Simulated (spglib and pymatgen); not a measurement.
# Mg3Au structure problem

```
CELL_PARAMETERS angstrom
      7.98190     0.00000     0.00000
     -3.99095     6.91253     0.00000
      0.00000     0.00000     8.43505
ATOMIC_POSITIONS crystal
  Mg 0.94540 0.63300 0.57832
  Mg 0.05460 0.36700 0.42168
  Mg 0.36700 0.31240 0.57832
  Mg 0.63300 0.68760 0.42168
  Mg 0.68760 0.05460 0.57832
  Mg 0.31240 0.94540 0.42168
  Mg 0.63300 0.94540 0.92168
  Mg 0.36700 0.05460 0.07832
  Mg 0.31240 0.36700 0.92168
  Mg 0.68760 0.63300 0.07832
  Mg 0.05460 0.68760 0.92168
  Mg 0.94540 0.31240 0.07832
  Mg 0.00000 0.00000 0.25000
  Mg 0.00000 0.00000 0.75000
  Mg 0.33333 0.66667 0.18583
  Mg 0.66667 0.33333 0.81417
  Mg 0.66667 0.33333 0.31417
  Mg 0.33333 0.66667 0.68583
  Au 0.66033 0.66033 0.75000
  Au 0.33967 0.33967 0.25000
  Au 0.33967 0.00000 0.75000
  Au 0.66033 0.00000 0.25000
  Au 0.00000 0.33967 0.75000
  Au 0.00000 0.66033 0.25000
```

Problem. Convert this structure to an XYZ file.

Solution. 
```xyz
24
Lattice="7.9819 0.0000 0.0000 -3.9909 6.9125 0.0000 0.0000 0.0000 8.4351" Properties=species:S:1:pos:R:3 pbc="T T T"
Mg     5.0198     4.3756     4.8782
Mg    -1.0289     2.5369     3.5569
Mg     1.6826     2.1595     4.8782
Mg     2.3084     4.7531     3.5569
Mg     5.2704     0.3774     4.8782
Mg    -1.2795     6.5351     3.5569
Mg     1.2795     6.5351     7.7744
Mg     2.7115     0.3774     0.6606
Mg     1.0289     2.5369     7.7744
Mg     2.9621     4.3756     0.6606
Mg    -2.3084     4.7531     7.7744
Mg     6.2993     2.1595     0.6606
Mg     0.0000     0.0000     2.1088
Mg     0.0000     0.0000     6.3263
Mg     0.0000     4.6084     1.5675
Mg     3.9909     2.3042     6.8676
Mg     3.9909     2.3042     2.6500
Mg     0.0000     4.6084     5.7850
Au     2.6353     4.5645     6.3263
Au     1.3556     2.3480     2.1088
Au     2.7112     0.0000     6.3263
Au     5.2707     0.0000     2.1088
Au    -1.3556     2.3480     6.3263
Au    -2.6353     4.5645     2.1088
```

The structure is the DFT-relaxed one (GGA, GGA+U or r2SCAN) of Materials Project entry mp-1557. Worked out with spglib and pymatgen to 0.01 Å.
